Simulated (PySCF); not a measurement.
Gas-phase reaction: 2 c-Si3H6 + SiCl4 = 4 SiH3Cl + 3 Si

Energies from PySCF, thermal terms from the rigid-rotor harmonic-oscillator model, ideal gas at 1 bar. † marks an energy on the PBE0/def2-TZVP geometry and frequencies; other levels use their own. 6-31G* has spherical d functions here. Open shells (unrestricted): Si (multiplicity 3); the rest are closed-shell singlets. Spin-orbit splitting is ignored; it lowers the true energy and changes the entropy of Si. B3LYP is the form with VWN-RPA correlation. c-Si3H6: computed as isolated molecules; such fragments, hydroxides, amides, oligomers or adducts are transient or little studied in the gas.

HF/6-31G* gives ΔH°(298 K) = 479 kJ.

Question: What do PBE0/def2-QZVP†, PBE/def2-SVP, B3LYP/def2-TZVP† give?

Answer: PBE0/def2-QZVP†: 986 kJ; PBE/def2-SVP: 1028 kJ; B3LYP/def2-TZVP†: 868 kJ. For scale, ΔH°(298 K) is 479 kJ at this level, 951 kJ at ωB97M-V/def2-TZVP†, and runs from 479 to 1227 kJ over the 20 levels computed († marks an energy on the PBE0/def2-TZVP geometry).
